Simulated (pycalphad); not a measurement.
An equivalent pycalphad script:

```python
from pycalphad import Database, equilibrium, calculate, variables as v
import numpy as np
db = Database('COST507.tdb')
comps = ['AL', 'CE', 'VA']
phases = ['AL11_CEND3H', 'AL11_CEND3L', 'AL2_CEND', 'AL3_CEND', 'AL_CEND', 'AL_CEND3H', 'AL_CEND3L', 'BCC_A2', 'FCC_A1', 'LIQUID']
eq = equilibrium(db, comps, phases, {v.X('CE'): 0.003, v.T: np.arange(1750, 499, -50), v.P: 101325, v.N: 1}, output=['HM', 'SM'])
```

Source of the numbers: pycalphad with the COST 507 light-alloy database (1999); pressure 1 atm. These are 1990s assessments: newer ones move some temperatures and phases. Phase fractions are per mole of atoms.

Results at three of the temperatures:

```
T = 1750.00 K, P = 101325 Pa, N = 1 mol of atoms
G = -105941 J/mol, H = 54238 J/mol, S = 91.53 J/(mol K)  (SER reference)
chemical potentials (J/mol): Al -105220, Ce -345357
phase             fraction      x(Al)      x(Ce)
LIQUID              1.0000     0.9970     0.0030
```

```
T = 1650.00 K, P = 101325 Pa, N = 1 mol of atoms
G = -96880 J/mol, H = 51056 J/mol, S = 89.66 J/(mol K)  (SER reference)
chemical potentials (J/mol): Al -96171, Ce -332623
phase             fraction      x(Al)      x(Ce)
LIQUID              1.0000     0.9970     0.0030
```

```
T = 1450.00 K, P = 101325 Pa, N = 1 mol of atoms
G = -79351 J/mol, H = 44691 J/mol, S = 85.55 J/(mol K)  (SER reference)
chemical potentials (J/mol): Al -78663, Ce -308192
phase             fraction      x(Al)      x(Ce)
LIQUID              1.0000     0.9970     0.0030
```

Changes of the phase set, refined by bisection:

| T (K) | phases above | phases below |
|---|---|---|
| 931.3 | liquid | fcc + liquid |
| 897.0 | fcc + liquid | AL11_CEND3L + fcc |

Database names, with the compositions (at.%) that they take in these runs: AL11_CEND3L: Al 79 Ce 21.
